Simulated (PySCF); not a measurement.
**A small calculation by hand: entropy of an ideal gas**

BeF, SMILES [Be+][F], charge +1.

Coordinates come from a PBE0-D3(BJ)/def2-TZVPD optimisation. The spin state was assumed, not searched.

PBE0-D3(BJ)/def2-TZVPD (PySCF 2.14.0) gives the harmonic wavenumbers 1431 cm⁻¹ and the rotational temperature 2.2850 K. The molar mass is 28.01 g/mol, the symmetry number 1, the spin multiplicity 1.

Work out the entropy at 298.15 K and 1 atm in the rigid-rotor, harmonic-oscillator model.


Translation (Sackur–Tetrode at 1 atm): S = R[1.5 ln M + 2.5 ln T − 1.16487] = 150.3 J/(mol K).
Rotation: q = T/(σ θ) = 130, S = R[ln q + 1] = 48.8 J/(mol K).
Vibration: with u = 1.4388 ν/T, each mode gives R[u/(e^u − 1) − ln(1 − e^−u)]:
| ν (cm⁻¹) | modes | u | S (J/(mol K)) |
|---|---|---|---|
| 1431 | 1 | 6.91 | 0.07 |
These are all the modes. Sum 0.1 J/(mol K).
Spin: R ln 1 = 0.0 J/(mol K).
Total 199.2 J/(mol K); the program's own thermochemistry gives 199.2. Translation makes up 75 % and vibration 0 %. Anharmonicity, hindered rotation and orbital degeneracy are left out.
